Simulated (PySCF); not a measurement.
Gas-phase reaction: 2 GeF2 + 4 H ⇌ GeH3F + GeHF3

Method: PySCF energies plus ideal-gas RRHO corrections (1 bar). † marks an energy on the PBE0/def2-TZVP geometry and frequencies; other levels use their own. MP2 and CCSD(T) freeze the core. 6-31G* has spherical d functions here. Open shells (unrestricted): H (multiplicity 2); the rest are closed-shell singlets. B3LYP is the form with VWN-RPA correlation. Ge: all electrons, no relativistic terms. GeHF3: computed as isolated molecules; such fragments, hydroxides, amides, oligomers or adducts are transient or little studied in the gas. MP2 isn't extrapolated to the basis-set limit; its ΔH°(298 K) is -909.3 kJ in def2-SVP and -934.8 kJ in def2-TZVPP. CCSD(T) isn't extrapolated to the basis-set limit; its ΔH°(298 K) is -935.2 kJ in def2-SVP and -970.2 kJ in def2-TZVPP. The harmonic model lacks anharmonicity and excited electronic states, which grow with temperature; levels with a mode under 35 cm⁻¹ are left out.

```csv
level,"ΔE electronic, kJ","ΔH°(298 K), kJ","ΔS°(298 K), J/K","ΔG°(2000 K), kJ"
B3LYP/6-31G*,-962,-898,-455,68
CCSD(T)/def2-SVP†,-1001,-935,-454,30
HF/6-31G*,-830,-759,-456,216
MP2/def2-SVP†,-975,-909,-454,56
MP2/def2-TZVPP†,-1000,-935,-454,30
PBE0/def2-QZVP†,-981,-915,-454,50
PBE0/def2-SVP†,-988,-922,-454,43
PBE0/def2-TZVP,-980,-914,-454,51
r2SCAN/def2-TZVP†,-1006,-941,-454,25
ωB97M-V/def2-TZVP†,-985,-920,-454,45
ωB97X-V/def2-TZVP†,-1012,-947,-454,18
```
ΔH° is lowest at ωB97X-V/def2-TZVP† and highest at HF/6-31G*. No reference value is set beside these.
